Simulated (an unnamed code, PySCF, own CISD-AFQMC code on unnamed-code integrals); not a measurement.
Series Al-XY, Y = fluoro, computed as singlets and as triplets. All species are isolated molecules in the gas phase. One relaxed conformer stands for each flexible species; it need not be the lowest. Strings in code marks are SMILES.

Quantity: adiabatic spin-state energy, in eV. HF references are unrestricted for open shells and restricted for singlets. AFQMC values (own CISD-AFQMC code on the unnamed code integrals) carry a statistical error of up to ±0.015 eV (one standard error) and the bias of the phaseless constraint. Levels without diffuse functions put anions too high.

Level 1: frozen-core phaseless AFQMC with a CISD trial state/aug-cc-pVDZ // PBE0-D3(BJ)/def2-TZVPD (own CISD-AFQMC code on the unnamed code integrals)
Level 2: PBE-D3(BJ)/def2-TZVPD // PBE0-D3(BJ)/def2-TZVPD (PySCF)
Level 3: r2SCAN/aug-cc-pVTZ // PBE0-D3(BJ)/def2-TZVPD (unnamed code)
Level 4: PBE/6-31G* // PBE0-D3(BJ)/def2-TZVPD (PySCF)

```json
[
 {"species": "`[F][AlH-]`: multiplicity 3 minus multiplicity 1", "level 1": "1.06", "level 2": "1.10", "level 3": "0.74", "level 4": "1.10"},
 {"species": "`[F][Al-][Cl]`: multiplicity 3 minus multiplicity 1", "level 1": "2.00", "level 2": "1.96", "level 3": "1.60", "level 4": "2.09"},
 {"species": "`[OH][Al-][F]`: multiplicity 3 minus multiplicity 1", "level 1": "1.88", "level 2": "1.95", "level 3": "1.50", "level 4": "2.05"},
 {"species": "`[F][Al-][F]`: multiplicity 3 minus multiplicity 1", "level 1": "1.97", "level 2": "2.08", "level 3": "1.59", "level 4": "2.22"},
 {"species": "`[F][Al-][SH]`: multiplicity 3 minus multiplicity 1", "level 1": "1.80", "level 2": "1.68", "level 3": "1.41", "level 4": "1.78"}
]
```
